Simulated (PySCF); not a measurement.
Gas-phase reaction: 4 GeCl3 + Ge2H6 → 3 GeHCl + 3 GeHCl3

Energies from PySCF, thermal terms from the rigid-rotor harmonic-oscillator model, ideal gas at 1 bar. † marks an energy on the PBE0/def2-TZVP geometry and frequencies; other levels use their own. CCSD(T) freezes the core. 6-31G* has spherical d functions here. Open shells (unrestricted): GeCl3 (multiplicity 2); the rest are closed-shell singlets. B3LYP is the form with VWN-RPA correlation. Ge: all electrons, no relativistic terms. GeCl3, GeHCl: computed as isolated molecules; such fragments, hydroxides, amides, oligomers or adducts are transient or little studied in the gas. CCSD(T) isn't extrapolated to the basis-set limit. The harmonic model lacks anharmonicity and excited electronic states, which grow with temperature; levels with a mode under 35 cm⁻¹ are left out. Internal rotation in Ge2H6 is treated as a harmonic vibration of one conformer, which makes the entropy rough.

```json
[
 {"level": "B3LYP/def2-TZVP†", "ΔE electronic, kJ": "-89", "ΔH°(298 K), kJ": "-99", "ΔS°(298 K), J/K": "138", "ΔG°(800 K), kJ": "-205"},
 {"level": "CCSD(T)/def2-SVP†", "ΔE electronic, kJ": "-104", "ΔH°(298 K), kJ": "-114", "ΔS°(298 K), J/K": "138", "ΔG°(800 K), kJ": "-221"},
 {"level": "HF/6-31G*", "ΔE electronic, kJ": "-49", "ΔH°(298 K), kJ": "-58", "ΔS°(298 K), J/K": "146", "ΔG°(800 K), kJ": "-171"},
 {"level": "PBE/def2-SVP", "ΔE electronic, kJ": "-33", "ΔH°(298 K), kJ": "-43", "ΔS°(298 K), J/K": "130", "ΔG°(800 K), kJ": "-143"},
 {"level": "PBE/def2-TZVP†", "ΔE electronic, kJ": "-41", "ΔH°(298 K), kJ": "-51", "ΔS°(298 K), J/K": "138", "ΔG°(800 K), kJ": "-157"},
 {"level": "PBE0/def2-QZVP†", "ΔE electronic, kJ": "-49", "ΔH°(298 K), kJ": "-59", "ΔS°(298 K), J/K": "138", "ΔG°(800 K), kJ": "-165"},
 {"level": "PBE0/def2-SVP†", "ΔE electronic, kJ": "-46", "ΔH°(298 K), kJ": "-57", "ΔS°(298 K), J/K": "138", "ΔG°(800 K), kJ": "-163"},
 {"level": "PBE0/def2-TZVP", "ΔE electronic, kJ": "-48", "ΔH°(298 K), kJ": "-58", "ΔS°(298 K), J/K": "138", "ΔG°(800 K), kJ": "-165"},
 {"level": "r2SCAN/def2-TZVP†", "ΔE electronic, kJ": "-10", "ΔH°(298 K), kJ": "-20", "ΔS°(298 K), J/K": "138", "ΔG°(800 K), kJ": "-126"}
]
```
ΔH° is lowest at CCSD(T)/def2-SVP† and highest at r2SCAN/def2-TZVP†. No reference value is set beside these.
